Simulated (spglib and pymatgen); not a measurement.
This cell was written in a non-standard basis with a shifted origin.

```
NaVS2
1.0
    3.98523     3.18673   -12.05239
   -4.55084     0.36071    12.26610
    3.05569     4.46617    -5.45233
Na S V
1 2 1
Direct
  0.29023   0.06632   0.42602
  0.81899   0.06632   0.66164
  0.76148   0.06632   0.19040
  0.29023   0.06632   0.92602
```

**Question.** Determine the space group and list the independent atoms.

**Answer.** Trigonal, point group -3m, Pearson symbol hR4; the primitive cell holds 4 atoms. Sites, in one of the equivalent choices of origin:

Space group R-3m, hexagonal axes (No. 166); a = b = 3.599 Å, c = 19.383 Å, α = β = 90.00°, γ = 120.00°

| atom | site | symmetry | x | y | z |
|---|---|---|---|---|---|
| Na | 3b | -3m | 0.0000 | 0.0000 | 0.5000 |
| V | 3a | -3m | 0.0000 | 0.0000 | 0.0000 |
| S | 6c | 3m | 0.0000 | 0.0000 | 0.2644 |

Coordinates from mp-10224 of the Materials Project (computed, not measured). By spglib and pymatgen, symprec 0.01 Å.
